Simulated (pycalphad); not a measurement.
Computed with pycalphad from the COST 507 light-alloy database (1999), at 1 atm. The database dates from 1999; later assessments differ in places, in temperatures and in the compounds included. Kinetics are ignored, which matters at the lower temperatures.

# Al-45.97W (wt.%): equilibrium cooling sequence

```json
[
 {"T (°C)": "1322.6", "phases above": "liquid", "phases below": "AL4W + liquid"},
 {"T (°C)": "877 ± 1", "phases above": "AL4W + liquid", "phases below": "AL5W + liquid"},
 {"T (°C)": "696.3", "phases above": "AL5W + liquid", "phases below": "AL12W + AL5W"}
]
```

Changes were sought between steps of 25 K, so a narrower field can be missed.

Database names, with the compositions (at.%) that they take in these runs: AL4W: Al 80 W 20; AL5W: Al 83 W 17; AL12W: Al 92 W 8.
